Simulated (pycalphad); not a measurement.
Computed with pycalphad from the COST 507 light-alloy database (1999), at 1 atm. No gas phase is included, though pure Zn would boil below 1350 K. The data set is of 1999 and partly superseded. Amounts are mole fractions of atoms.

Give the equilibrium state of Cr-14.23Zn (wt.%) at 1350 K.

bcc, fraction 0.868, with <0.01 Zn wt.%; liquid, fraction 0.132, with 90.6 Zn wt.%.

Give the equilibrium state of Cr-14.23Zn (wt.%) at 650 K.

bcc, fraction 0.874, with 0.01 Zn wt.%; CRZN13, fraction 0.126, with 94.2 Zn wt.%.

Database names, with the compositions (at.%) that they take in these runs: CRZN13: Zn 93 Cr 7.
